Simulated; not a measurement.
What each level gives and costs: ZrO2 (P1, 12 atoms in the cell)

Cell: a = 5.8272 Å, b = 5.3867 Å, c = 4.9843 Å, α = 90.00°, β = 90.00°, γ = 90.00°.

Program: an electronic-structure code, default PAW files made with PBE; each row names its functional.

Base settings: basis.ecutwfc = 420 eV; kpoints.mp_grid.grid = 2 2 2; hamiltonian.xc = hse06; hamiltonian.pseudopotentials = {kind: paw} (the program's default PAW files); scf.occupations.method = gaussian; scf.occupations.width = 0.05 eV.

Differences are taken from HSE06, a reference of convenience: it is no measurement, and no ranking of the functionals follows.

Core times come from one kind of shared machine and are given to one figure; runs under 30 s give none.

The starting cell comes from a database of computed structures (which also holds hypothetical and non-ambient phases and stackings), without a prior relaxation at this level. Its atoms were displaced at random from the sites of space group no. 62. In the base run, forces exceed 1 eV/Å. The program's pressure includes its estimate of the finite-basis (Pulay) stress. Another mesh or the band path of this cell gives a smaller gap, so this value is not converged in the mesh.

```csv
level,gap on the mesh less reference (eV),pressure less reference (GPa),largest difference in the force on any atom (eV/Å),core time / reference (rough)
PBEsol,-1.635,-0.50,0.204,–
PBE0,0.768,0.06,0.017,1.0
HSE06,0.000,0.00,0.000,1
```

Keys are those of the program.
